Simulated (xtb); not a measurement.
xtb input (GFN1-xTB):

```bash
xtb mol.xyz --gfn 1 --sp --chrg 1 --uhf 0
```
mol.xyz:
```
4

Cl    -0.54221995    -1.76617131     0.01326095
Ge     0.51640954     0.00111244    -0.00070279
Cl    -0.54985823     1.76381879    -0.01177471
H      2.04022379     0.00439500    -0.00277659
```

Output:

```
-----------------------------------------------------------
     |                   =====================                   |
     |                           x T B                           |
     |                   =====================                   |
     |                         S. Grimme                         |
     |          Mulliken Center for Theoretical Chemistry        |
     |                    University of Bonn                     |
      -----------------------------------------------------------

   xtb is free software: you can redistribute it and/or modify it under
   the terms of the GNU Lesser General Public License as published by
   the Free Software Foundation, either version 3 of the License, or
   (at your option) any later version.

   xtb is distributed in the hope that it will be useful,
   but WITHOUT ANY WARRANTY; without even the implied warranty of
   MERCHANTABILITY or FITNESS FOR A PARTICULAR PURPOSE.  See the
   GNU Lesser General Public License for more details.

   Cite this work as:
   * C. Bannwarth, E. Caldeweyher, S. Ehlert, A. Hansen, P. Pracht,
     J. Seibert, S. Spicher, S. Grimme, WIREs Comput. Mol. Sci., 2020, 11,
     e01493. DOI: 10.1002/wcms.1493

   for GFN2-xTB:
   * C. Bannwarth, S. Ehlert and S. Grimme., J. Chem. Theory Comput., 2019,
     15, 1652-1671. DOI: 10.1021/acs.jctc.8b01176
   for GFN1-xTB:
   * S. Grimme, C. Bannwarth, P. Shushkov, J. Chem. Theory Comput., 2017,
     13, 1989-2009. DOI: 10.1021/acs.jctc.7b00118
   for GFN0-xTB:
   * P. Pracht, E. Caldeweyher, S. Ehlert, S. Grimme, ChemRxiv, 2019, preprint.
     DOI: 10.26434/chemrxiv.8326202.v1
   for GFN-FF:
   * S. Spicher and S. Grimme, Angew. Chem. Int. Ed., 2020, 59, 15665-15673.
     DOI: 10.1002/anie.202004239

   for ALPB and GBSA implicit solvation:
   * S. Ehlert, M. Stahn, S. Spicher, S. Grimme, J. Chem. Theory Comput.,
     2021, 17, 4250-4261. DOI: 10.1021/acs.jctc.1c00471

   for ddCOSMO and CPCM-X implicit solvation:
   * M. Stahn, S. Ehlert, S. Grimme, J. Phys. Chem. A,
     2023, XX, XXXX-XXXX. DOI: 10.1021/acs.jpca.3c04382

   for DFT-D4:
   * E. Caldeweyher, C. Bannwarth and S. Grimme, J. Chem. Phys., 2017,
     147, 034112. DOI: 10.1063/1.4993215
   * E. Caldeweyher, S. Ehlert, A. Hansen, H. Neugebauer, S. Spicher,
     C. Bannwarth and S. Grimme, J. Chem. Phys., 2019, 150, 154122.
     DOI: 10.1063/1.5090222
   * E. Caldeweyher, J.-M. Mewes, S. Ehlert and S. Grimme, Phys. Chem. Chem. Phys.
     2020, 22, 8499-8512. DOI: 10.1039/D0CP00502A

   for sTDA-xTB:
   * S. Grimme and C. Bannwarth, J. Chem. Phys., 2016, 145, 054103.
     DOI: 10.1063/1.4959605

   in the mass-spec context:
   * V. Asgeirsson, C. Bauer and S. Grimme, Chem. Sci., 2017, 8, 4879.
     DOI: 10.1039/c7sc00601b
   * J. Koopman and S. Grimme, ACS Omega 2019, 4, 12, 15120-15133.
     DOI: 10.1021/acsomega.9b02011

   for metadynamics refer to:
   * S. Grimme, J. Chem. Theory Comput., 2019, 155, 2847-2862
     DOI: 10.1021/acs.jctc.9b00143

   for SPH calculations refer to:
   * S. Spicher and S. Grimme, J. Chem. Theory Comput., 2021, 17, 1701-1714
     DOI: 10.1021/acs.jctc.0c01306

   for ONIOM refer to:
   * C. Plett, A. Katbashev, S. Ehlert, S. Grimme, M. Bursch,
     Phys. Chem. Chem. Phys., 2023, 25, 17860-17868. DOI: 10.1039/D3CP02178E

   for DIPRO refer to:
   * J. Kohn, N. Gildemeister, S. Grimme, D. Fazzi, A. Hansen,
     J. Chem. Phys., 2023, just accepted.

   for PTB refer to:
   * S. Grimme, M. Mueller, A. Hansen, J. Chem. Phys., 2023, 158, 124111.
     DOI: 10.1063/5.0137838

   with help from (in alphabetical order)
   P. Atkinson, C. Bannwarth, F. Bohle, G. Brandenburg, E. Caldeweyher
   M. Checinski, S. Dohm, S. Ehlert, S. Ehrlich, I. Gerasimov, C. Hölzer
   A. Katbashev, J. Kohn, J. Koopman, C. Lavigne, S. Lehtola, F. März, M. Müller,
   F. Musil, H. Neugebauer, J. Pisarek, C. Plett, P. Pracht, F. Pultar,
   J. Seibert, P. Shushkov, S. Spicher, M. Stahn, M. Steiner, T. Strunk,
   J. Stückrath, T. Rose, and J. Unsleber

   ID    Z sym.   atoms
    1   17 Cl     1, 3
    2   32 Ge     2
    3    1 H      4

           -------------------------------------------------
          |                Calculation Setup                |
           -------------------------------------------------

           -------------------------------------------------
          |                 G F N 1 - x T B                 |
           -------------------------------------------------

        Reference                      10.1021/acs.jctc.7b00118
      * Hamiltonian:
        H0-scaling (s, p, d)           1.850000    2.250000    2.000000
        zeta-weighting                 0.000000
      * Dispersion:
        s8                             2.400000
        a1                             0.630000
        a2                             5.000000
        s9                             0.000000
      * Repulsion:
        kExp                           1.500000
        rExp                           1.000000
      * Coulomb:
        alpha                          2.000000
        third order                    atomic
        anisotropic                    false
      * Halogen bond correction:
        rad-scale                      1.300000
        damping                        0.440000

          ...................................................
          :                      SETUP                      :
          :.................................................:
          :  # basis functions                  32          :
          :  # atomic orbitals                  29          :
          :  # shells                           11          :
          :  # electrons                        18          :
          :  # halogen bonds                     0          :
          :  max. iterations                   250          :
          :  Hamiltonian                  GFN1-xTB          :
          :  restarted?                      false          :
          :  GBSA solvation                  false          :
          :  PC potential                    false          :
          :  electronic temp.          300.0000000     K    :
          :  accuracy                    1.0000000          :
          :  -> integral cutoff          0.2500000E+02      :
          :  -> integral neglect         0.1000000E-07      :
          :  -> SCF convergence          0.1000000E-05 Eh   :
          :  -> wf. convergence          0.2000000E-04 e    :
          :  Broyden damping             0.4000000          :
          :  net charge                          1          :
          :  unpaired electrons                  0          :
          ...................................................

 iter      E             dE          RMSdq      gap      omega  full diag
   1     -9.5422589 -0.954226E+01  0.113E+01    2.72       0.0  T
   2     -8.8489047  0.693354E+00  0.110E+01    5.73       1.0  T
   3    -10.3121939 -0.146329E+01  0.253E+00    5.17       1.0  T
   4    -10.3453910 -0.331971E-01  0.118E+00    4.35       1.0  T
   5    -10.3561666 -0.107757E-01  0.292E-01    4.54       1.0  T
   6    -10.3564450 -0.278356E-03  0.960E-02    4.56       1.0  T
   7    -10.3564951 -0.501269E-04  0.317E-02    4.59       1.6  T
   8    -10.3565026 -0.751584E-05  0.808E-03    4.59       6.2  T
   9    -10.3565030 -0.363321E-06  0.449E-03    4.59      11.1  T
  10    -10.3565032 -0.158887E-06  0.608E-05    4.59     822.7  T
  11    -10.3565032 -0.291802E-10  0.151E-05    4.59    3307.6  T

   *** convergence criteria satisfied after 11 iterations ***

         #    Occupation            Energy/Eh            Energy/eV
      -------------------------------------------------------------
         1        2.0000           -1.1312283             -30.7823
       ...           ...                  ...                  ...
         3        2.0000           -0.8233048             -22.4033
         4        2.0000           -0.7014550             -19.0876
         5        2.0000           -0.6993272             -19.0297
         6        2.0000           -0.6828633             -18.5817
         7        2.0000           -0.6770101             -18.4224
         8        2.0000           -0.6670507             -18.1514
         9        2.0000           -0.6613303             -17.9957 (HOMO)
        10                         -0.4927714             -13.4090 (LUMO)
        11                         -0.4606460             -12.5348
        12                         -0.3681802             -10.0187
        13                         -0.3414688              -9.2918
        14                         -0.3363708              -9.1531
       ...                                ...                  ...
        29                          0.2514185               6.8414
      -------------------------------------------------------------
                  HL-Gap            0.1685590 Eh            4.5867 eV
             Fermi-level           -0.5770508 Eh          -15.7024 eV

 SCC (total)                   0 d,  0 h,  0 min,  0.013 sec
 SCC setup                      ...        0 min,  0.000 sec (  1.395%)
 Dispersion                     ...        0 min,  0.000 sec (  0.533%)
 classical contributions        ...        0 min,  0.000 sec (  0.328%)
 integral evaluation            ...        0 min,  0.003 sec ( 24.334%)
 iterations                     ...        0 min,  0.004 sec ( 34.162%)
 molecular gradient             ...        0 min,  0.005 sec ( 35.348%)
 printout                       ...        0 min,  0.000 sec (  3.628%)

         :::::::::::::::::::::::::::::::::::::::::::::::::::::
         ::                     SUMMARY                     ::
         :::::::::::::::::::::::::::::::::::::::::::::::::::::
         :: total energy             -10.332274060127 Eh    ::
         :: gradient norm              0.025403350306 Eh/a0 ::
         :: HOMO-LUMO gap              4.586722879752 eV    ::
         ::.................................................::
         :: SCC energy               -10.356503165069 Eh    ::
         :: -> electrostatic           0.103088594046 Eh    ::
         :: repulsion energy           0.025611730368 Eh    ::
         :: dispersion energy         -0.001382625426 Eh    ::
         :: halogen bond corr.         0.000000000000 Eh    ::
         :: add. restraining           0.000000000000 Eh    ::
         :: total charge               1.000000000000 e     ::
         :::::::::::::::::::::::::::::::::::::::::::::::::::::

           -------------------------------------------------
          |                Property Printout                |
           -------------------------------------------------

    * Orbital Energies and Occupations

         #    Occupation            Energy/Eh            Energy/eV
      -------------------------------------------------------------
         1        2.0000           -1.1312283             -30.7823
         2        2.0000           -1.1302082             -30.7545
         3        2.0000           -0.8233048             -22.4033
         4        2.0000           -0.7014550             -19.0876
         5        2.0000           -0.6993272             -19.0297
         6        2.0000           -0.6828633             -18.5817
         7        2.0000           -0.6770101             -18.4224
         8        2.0000           -0.6670507             -18.1514
         9        2.0000           -0.6613303             -17.9957 (HOMO)
        10                         -0.4927714             -13.4090 (LUMO)
        11                         -0.4606460             -12.5348
        12                         -0.3681802             -10.0187
        13                         -0.3414688              -9.2918
        14                         -0.3363708              -9.1531
        15                         -0.3142826              -8.5521
Note: The following floating-point exceptions are signalling: IEEE_DENORMAL
normal termination of xtb
        16                         -0.2890103              -7.8644
        17                         -0.2788919              -7.5890
        18                         -0.2690547              -7.3213
        19                         -0.2654689              -7.2238
        20                         -0.2636788              -7.1751
       ...                                ...                  ...
        29                          0.2514185               6.8414
      -------------------------------------------------------------
                  HL-Gap            0.1685590 Eh            4.5867 eV
             Fermi-level           -0.5770508 Eh          -15.7024 eV

  Mulliken/CM5 charges         n(s)   n(p)   n(d)
     1Cl    0.18088  0.19628   1.933  4.896 -0.010
     2Ge    0.57659  0.48392   1.354  1.332  0.737
     3Cl    0.18088  0.19628   1.933  4.896 -0.010
     4H     0.06166  0.12351   0.938  0.000  0.000

Wiberg/Mayer (AO) data.
largest (>0.10) Wiberg bond orders for each atom

 ---------------------------------------------------------------------------
     #   Z sym  total        # sym  WBO       # sym  WBO       # sym  WBO
 ---------------------------------------------------------------------------
     1  17 Cl   1.769 --     2 Ge   1.604
     2  32 Ge   4.054 --     3 Cl   1.604     1 Cl   1.604     4 H    0.846
     3  17 Cl   1.769 --     2 Ge   1.604
     4   1 H    0.997 --     2 Ge   0.846
 ---------------------------------------------------------------------------

Topologies differ in total number of bonds
Writing topology from bond orders to xtbtopo.mol

 dipole moment from electron density (au)
     X       Y       Z
   0.9731   0.0021  -0.0013  total (Debye):    2.473

           -------------------------------------------------
          | TOTAL ENERGY              -10.332274060127 Eh   |
          | GRADIENT NORM               0.025403350306 Eh/α |
          | HOMO-LUMO GAP               4.586722879752 eV   |
           -------------------------------------------------

------------------------------------------------------------------------
------------------------------------------------------------------------
 total:
 SCF:
```
